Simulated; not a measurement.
Some atoms of an NVE trajectory of SiC (zinc blende; 3C polytype), cell Si32C32, begun in the crystal structure [in the run: it stayed crystalline; mean temperature 320 K (target 300 K); density 3.15 g/cm³, volume +2 % from the start crystal's]; time step 1.0 fs, velocity Verlet. Computed with PBE (plane waves, PAW). On the run's last frame a denser k-mesh moved the forces by 0.029 eV/Å rms, the static pressure by -0.23 GPa and the free energy by -63 meV/atom, which is about how far such values are converged.

```
atom  mass (u)                x y z (Å)                       v (Å/fs)                 F (eV/Å)
----  --------  -----------------------  -----------------------------  -----------------------
C1      12.011  1.28437 0.98838 3.24735   -0.001328 0.003371 -0.009017   0.2509 -0.0988 -0.0649
C3      12.011  3.42367 0.98386 1.03147  -0.003425 -0.007954 -0.003601    0.5538 0.8421 -0.0805
Si16    28.085  2.43044 2.05044 4.37334   0.002338 -0.003378 -0.004791   -1.1091 0.8343 -0.9788
C20     12.011  3.41675 7.63514 3.26426   0.003473 -0.003388 -0.009239   0.7834 -0.1955 -0.5252
C28     12.011  3.47068 7.66128 7.70747   -0.008263 0.000771 -0.000176  -0.6719 -1.5766 -1.2226
Si54    28.085  4.51810 6.53876 2.14139    -0.001632 0.000287 0.002549    0.4362 0.5010 -0.2958
```

Give their positions one step later.

x' = x + vΔt + FΔt²/(2m), with 1 eV/(Å·u) = 0.0096485 Å/fs².
```json
[
 {"atom": "C1", "x' y' z' (Å)": "1.28314 0.99172 3.23830"},
 {"atom": "C3", "x' y' z' (Å)": "3.42046 0.97625 1.02784"},
 {"atom": "Si16", "x' y' z' (Å)": "2.43258 2.04720 4.36838"},
 {"atom": "C20", "x' y' z' (Å)": "3.42054 7.63167 3.25481"},
 {"atom": "C28", "x' y' z' (Å)": "3.46214 7.66142 7.70681"},
 {"atom": "Si54", "x' y' z' (Å)": "4.51654 6.53913 2.14389"}
]
```
